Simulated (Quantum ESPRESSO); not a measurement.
Quantum ESPRESSO 7.5, DFT, PBE, plane waves, PseudoDojo 0.5 standard norm-conserving PBE (local tails restored to the Coulomb form): diamond-structure Si, atoms displaced (Si16), 16 atoms. Basis and mesh were picked for this test and aren't claimed converged.

| Property | Value |
|---|---|
| cell | 7.68, 7.68, 7.68 Å; 60, 60, 60° |
| distance to the nearest atom | 2.26 to 2.34 Å |
| task | scf |
| k mesh | 3×3×3 |
| ecutwfc | 36 Ry |
| ecutrho | 144 Ry |
| occupations | fixed |
| conv_thr | 1.6e-08 Ry |
| tprnfor | true |
| tstress | false |
| k-point pools (-nk) | 8 |
| diagonalization | david (default) |
| mixing_mode | plain (default) |
| mixing_beta | 0.7 (default) |
| mixing_ndim | 8 (default) |
| k-points computed (base settings) | 14 |
| bands (base settings) | 32 |
| electrons (base settings) | 64 |
| G-vectors of the density (base settings) | 62871 |
| FFT grid (base settings) | 60×60×60 |

Machine: one whole node, AMD EPYC (Zen 5), 96 cores on 1 socket, no SMT, 12 L3 cache groups; 94 cores' worth of CPU time may be used.

Wall times, medians of two to five repeats, each run alone on the node (launch to exit). Processes are pinned to neighbouring cores unless said otherwise. The times hold for this build (conda-forge: Open MPI 5.0, OpenMP, OpenBLAS 0.3.34 (pthreads), FFTW, ScaLAPACK, ELPA). Scratch files lie in a memory file system.

First run (16 ranks, nbnd = 32 (default), disk_io = low (default), verbosity = low (default)):

```
     init_run     :      0.42s CPU      0.45s WALL (       1 calls)
     electrons    :      3.58s CPU      3.68s WALL (       1 calls)
     forces       :      0.15s CPU      0.16s WALL (       1 calls)

     Called by init_run:
     wfcinit      :      0.15s CPU      0.16s WALL (       1 calls)
     potinit      :      0.03s CPU      0.04s WALL (       1 calls)
     hinit0       :      0.23s CPU      0.23s WALL (       1 calls)

     Called by electrons:
     c_bands      :      2.89s CPU      2.94s WALL (      10 calls)
     sum_band     :      0.41s CPU      0.42s WALL (      10 calls)
     v_of_rho     :      0.21s CPU      0.25s WALL (      10 calls)
     mix_rho      :      0.02s CPU      0.02s WALL (      10 calls)

     Called by c_bands:
     init_us_2    :      0.31s CPU      0.31s WALL (      44 calls)
     cegterg      :      2.39s CPU      2.44s WALL (      20 calls)

     Called by *egterg:
     cdiaghg      :      0.06s CPU      0.06s WALL (      98 calls)
     h_psi        :      2.12s CPU      2.17s WALL (     102 calls)
     g_psi        :      0.02s CPU      0.02s WALL (      80 calls)

     Called by h_psi:
     h_psi:calbec :      0.34s CPU      0.34s WALL (     102 calls)
     vloc_psi     :      1.44s CPU      1.48s WALL (     102 calls)
     add_vuspsi   :      0.32s CPU      0.32s WALL (     102 calls)

     General routines
     calbec       :      0.37s CPU      0.38s WALL (     110 calls)
     fft          :      0.26s CPU      0.27s WALL (     111 calls)
     ffts         :      0.00s CPU      0.01s WALL (      10 calls)
     fftw         :      1.47s CPU      1.51s WALL (    5076 calls)

     Parallel routines

     PWSCF        :      4.19s CPU      4.32s WALL
```

Second run:

```
     init_run     :      0.43s CPU      0.45s WALL (       1 calls)
     electrons    :      5.42s CPU      5.51s WALL (       1 calls)
     forces       :      0.17s CPU      0.18s WALL (       1 calls)

     Called by init_run:
     wfcinit      :      0.16s CPU      0.17s WALL (       1 calls)
     potinit      :      0.03s CPU      0.04s WALL (       1 calls)
     hinit0       :      0.23s CPU      0.23s WALL (       1 calls)

     Called by electrons:
     c_bands      :      4.47s CPU      4.53s WALL (      11 calls)
     sum_band     :      0.60s CPU      0.62s WALL (      11 calls)
     v_of_rho     :      0.22s CPU      0.23s WALL (      11 calls)
     mix_rho      :      0.02s CPU      0.02s WALL (      11 calls)

     Called by c_bands:
     init_us_2    :      0.34s CPU      0.35s WALL (      48 calls)
     cegterg      :      3.25s CPU      3.32s WALL (      22 calls)

     Called by *egterg:
     cdiaghg      :      0.12s CPU      0.12s WALL (      92 calls)
     h_psi        :      2.71s CPU      2.77s WALL (      96 calls)
     g_psi        :      0.02s CPU      0.02s WALL (      72 calls)

     Called by h_psi:
     h_psi:calbec :      0.40s CPU      0.40s WALL (      96 calls)
     vloc_psi     :      1.91s CPU      1.96s WALL (      96 calls)
     add_vuspsi   :      0.37s CPU      0.38s WALL (      96 calls)

     General routines
     calbec       :      0.45s CPU      0.45s WALL (     104 calls)
     fft          :      0.27s CPU      0.27s WALL (     121 calls)
     ffts         :      0.01s CPU      0.01s WALL (      11 calls)
     fftw         :      2.01s CPU      2.06s WALL (    6952 calls)

     Parallel routines

     PWSCF        :      6.04s CPU      6.18s WALL
```

Problem. Both blocks come from the same system on the same machine. Which change was made from the first run to the second?
A) disk_io = high
B) nbnd = 51
C) disk_io = nowf
D) verbosity = high

Solution. B, nbnd = 51. The largest move is in the rest of the band solver (c_bands and wfcinit less FFTs, projectors and diagonalisation: overlaps, rotations, waiting): 0.90 s to 1.8 s. The other changes gave 4.9 s (disk_io = high), 4.9 s (disk_io = nowf), 4.9 s (verbosity = high), against 6.7 s here and 4.9 s at first.
